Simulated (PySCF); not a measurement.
Computed shifts of a molecule C₈H₈, PBE0/pcSseg-1 (PySCF), GIAO, gas phase, equivalent atoms averaged, in ppm (number of nuclei): ¹³C: 148.7 (2), 138.4 (4), 124.7 (2). ¹H: 6.74 (4), 5.54 (4). References: ¹³C against TMS (σ = 186.3 ppm); ¹H against TMS (σ = 31.56 ppm), references at their B3LYP-D3(BJ)/def2-TZVP geometries, non-relativistic. Geometry: B3LYP-D3(BJ)/def2-SVP. Other conformers were not sampled.

**Question.** Which structure fits?
(A) C#C[C@H]1CC(=C)C1=C
(B) C#C[C@@H](C#CC)C=C
(C) C=c1ccc(=C)cc1
(D) C#CC(=C=CC)C=C

**Answer.** C, C=c1ccc(=C)cc1
